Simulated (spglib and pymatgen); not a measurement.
Simulated powder pattern, Co Kα, λ = 1.79026 Å (kinematic, ideal powder, no thermal factors, no anomalous dispersion; the 14 strongest lines at most, above 1 %, up to 2θ = 90°):

```
2θ (°)  I/Imax (%)
------  ----------
18.35           21
19.86           19
24.44           16
25.21           97
28.48           23
32.34          100
34.50           60
34.70           48
35.02           28
35.12           24
39.24           21
39.37           24
50.13           25
59.34           18
```

Task: Pick the candidate that matches the pattern.
A. TeMoCl7O, P2₁/c (No. 14), a = 7.5745 Å, b = 13.0703 Å, c = 12.0966 Å, α = γ = 90.00°, β = 94.52°
B. NaEu(MoO4)2, C2 (No. 5), a = 7.5415 Å, b = 11.5014 Å, c = 5.2881 Å, α = γ = 90.00°, β = 134.36°
C. Na3MoO4F, Pnma (No. 62), a = 5.6647 Å, b = 7.6120 Å, c = 13.0421 Å, α = β = γ = 90.00°
D. Na2Te4MoO12, C2/c (No. 15), a = 17.5316 Å, b = 5.9499 Å, c = 11.4720 Å, α = γ = 90.00°, β = 105.22°

Result: D, Na2Te4MoO12, C2/c (No. 15), a = 17.5316 Å, b = 5.9499 Å, c = 11.4720 Å, α = γ = 90.00°, β = 105.22°

Other candidates: Na3MoO4F, DFT-relaxed, Materials Project mp-1194849; TeMoCl7O, DFT-relaxed, Materials Project mp-616455; NaEu(MoO4)2, DFT-relaxed, Materials Project mp-1221078.

The structure is the DFT-relaxed one (GGA, GGA+U or r2SCAN) of Materials Project entry mp-541918. Analysis: spglib and pymatgen, 0.01 Å.
